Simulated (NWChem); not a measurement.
Atomisation of C2H7ClOSi

```
C
H 1 1.1110
H 1 1.1130 2 106.14
C 1 1.5317 2 111.72 3 121.78
H 4 1.1103 1 109.76 2 46.51
H 4 1.1168 5 106.61 1 120.84
O 4 1.4264 5 105.32 6 118.78
H 7 0.9759 4 107.44 5 -175.14
Si 1 1.8997 2 109.34 3 -116.47
H 9 1.4998 1 112.77 2 158.01
H 9 1.5002 10 110.80 1 -125.01
Cl 9 2.0980 10 106.33 11 -116.77
```
Charge 0, spin multiplicity 1.

The numbers come from NWChem runs, not from measurements. Structure: optimised with PBE/def2-SVP, with no frequency check, so it may be a saddle point. It is one conformer; others weren't searched.

Basis set: def2-SVP. The atomisation energy is electronic alone: no zero-point, thermal, spin-orbit or counterpoise terms. No value is extrapolated to the basis-set limit. Free atoms are single determinants with multiplicities O 3, C 3, Si 3, Cl 2, H 2. Correlated methods freeze the same cores in atoms and molecule, 13 orbitals in all.

The structure started from a generated list of species. The stability of the SCF solutions was not checked. Open-shell Hartree-Fock references start from PBE0 orbitals.

Task: Order these methods by the atomisation energy they give, lowest first: M06-2X, CAM-B3LYP, HF, r2SCAN, MP2.

Result: HF (766.6 kcal/mol), MP2 (986.1 kcal/mol), CAM-B3LYP (1031.5 kcal/mol), M06-2X (1034.4 kcal/mol), r2SCAN (1035.7 kcal/mol)
